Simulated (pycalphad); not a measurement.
CALPHAD calculation (pycalphad, COST 507 light-alloy database (1999)), 1 atm. The data set is of 1999 and partly superseded. Amounts are mole fractions of atoms. Kinetics are ignored, which matters at the lower temperatures.

### Question
Give the equilibrium state of W-10.96Ti (wt.%) at 377 °C.

### Answer
BCC_A2, fraction 0.828, with 5.4 Ti wt.%; HCP_A3, fraction 0.172, with 99.97 Ti wt.%.

### Question
Give the equilibrium state of W-10.96Ti (wt.%) at 2677 °C.

### Answer
BCC_A2, fraction 0.647, with 4.0 Ti wt.%; LIQUID, fraction 0.353, with 33.2 Ti wt.%.

BCC_A2 is bcc; HCP_A3 is hcp.
